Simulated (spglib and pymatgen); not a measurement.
Data:

```
CELL_PARAMETERS angstrom
      0.00000     5.44017     5.44017
      5.44017     0.00000     5.44017
      5.44017     5.44017     0.00000
ATOMIC_POSITIONS crystal
  Cs 0.75000 0.75000 0.75000
  Cs 0.25000 0.25000 0.25000
  Na 0.50000 0.50000 0.50000
  Tl 0.00000 0.00000 0.00000
  Cl 0.75829 0.24171 0.24171
  Cl 0.24171 0.75829 0.75829
  Cl 0.24171 0.75829 0.24171
  Cl 0.75829 0.24171 0.75829
  Cl 0.24171 0.24171 0.75829
  Cl 0.75829 0.75829 0.24171
```

**Question.** What is the symmetry of this crystal? Give space group, standard cell and sites.

**Answer.** Cubic, point group m-3m, Pearson symbol cF40; the primitive cell holds 10 atoms. Sites, in one of the equivalent choices of origin:

Space group Fm-3m (No. 225); a = 10.8803 Å, b = 10.8803 Å, c = 10.8803 Å, α = 90.00°, β = 90.00°, γ = 90.00°

```json
[
 {"atom": "Cs", "site": "8c", "symmetry": "-43m", "x": "0.2500", "y": "0.2500", "z": "0.2500"},
 {"atom": "Na", "site": "4b", "symmetry": "m-3m", "x": "0.5000", "y": "0.5000", "z": "0.5000"},
 {"atom": "Tl", "site": "4a", "symmetry": "m-3m", "x": "0.0000", "y": "0.0000", "z": "0.0000"},
 {"atom": "Cl", "site": "24e", "symmetry": "4m.m", "x": "0.0000", "y": "0.0000", "z": "0.2417"}
]
```

Structure: Materials Project mp-1112527, relaxed with DFT. Analysis: spglib and pymatgen, 0.01 Å.
